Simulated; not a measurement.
Breaking a bond: C₂ (anion, charge -1), doublet.

Method: FIC MRCISD+Q on CASSCF(9,8)/aug-cc-pVTZ, frozen core.

### Question
Relative to R = 1.28 Å, what are the energies at R = 0.99, 1.16, 1.22, 1.39 Å?

### Answer
512.8 kJ/mol at 0.99 Å, 59.0 kJ/mol at 1.16 Å, 12.6 kJ/mol at 1.22 Å, 32.5 kJ/mol at 1.39 Å.

The natural occupations jump between 1.44 and 1.53 Å in the active space behind MRCISD+Q. Where the anion isn't bound against loss of the electron, the finite basis alone holds it.
